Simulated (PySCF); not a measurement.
Gas-phase reaction: 2 WO3 + 4 Cl ⇌ 2 WO2Cl2 + O2

Computed with PySCF and rigid-rotor harmonic-oscillator thermochemistry at 1 bar. † marks an energy on the PBE0/def2-TZVP geometry and frequencies; other levels use their own. MP2 and CCSD(T) freeze the core. Open shells (unrestricted): Cl (multiplicity 2, electronic degeneracy 6), O2 (multiplicity 3); the rest are closed-shell singlets. Spin-orbit splitting is ignored; it lowers the true energy and changes the entropy of Cl. W: scalar-relativistic def2 core potential, no spin-orbit coupling. MP2 isn't extrapolated to the basis-set limit; its ΔH°(298 K) is -1062.5 kJ in def2-SVP and -1138.8 kJ in def2-TZVPP. CCSD(T) isn't extrapolated to the basis-set limit; its ΔH°(298 K) is -1050.1 kJ in def2-SVP and -1109.3 kJ in def2-TZVPP. The harmonic model lacks anharmonicity and excited electronic states, which grow with temperature; levels with a mode under 35 cm⁻¹ are left out. Soft modes under 120 cm⁻¹ make the harmonic entropy rough for WO2Cl2. Warning, large T1 diagnostic: WO2Cl2, WO3 (CCSD(T)/def2-SVP†).

```csv
level,"ΔE electronic, kJ","ΔH°(298 K), kJ","ΔS°(298 K), J/K","ΔG°(1000 K), kJ"
CCSD(T)/def2-SVP†,-1056,-1050,-357,-693
HF/def2-TZVP†,-994,-988,-357,-632
M06-2X/def2-TZVP†,-1188,-1182,-357,-825
MP2/def2-SVP†,-1068,-1062,-357,-706
MP2/def2-TZVPP†,-1145,-1139,-357,-782
PBE0/def2-QZVP†,-1180,-1174,-357,-817
PBE0/def2-SVP†,-1178,-1172,-357,-815
PBE0/def2-TZVP,-1187,-1181,-357,-824
LDA/def2-TZVP†,-1346,-1341,-357,-984
ωB97M-V/def2-TZVP†,-1196,-1191,-357,-834
ωB97X-V/def2-TZVP†,-1201,-1195,-357,-838
```
ΔH° is lowest at LDA/def2-TZVP† and highest at HF/def2-TZVP†. No reference value is set beside these.
